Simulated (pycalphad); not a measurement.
CALPHAD calculation (pycalphad, COST 507 light-alloy database (1999)), 1 atm. These are 1990s assessments: newer ones move some temperatures and phases. Diffusion is slow at the low end, where real alloys seldom reach equilibrium.

Q: How does the equilibrium phase assembly of Ni-5.16Cu (at.%) change on cooling from 1627 °C to 227 °C?

A: 
```
T (°C)  phases above  phases below
------  ------------  ------------
1439.8        liquid  fcc + liquid
1435.4  fcc + liquid           fcc
```
Changes were sought between steps of 25 K, so a narrower field can be missed.
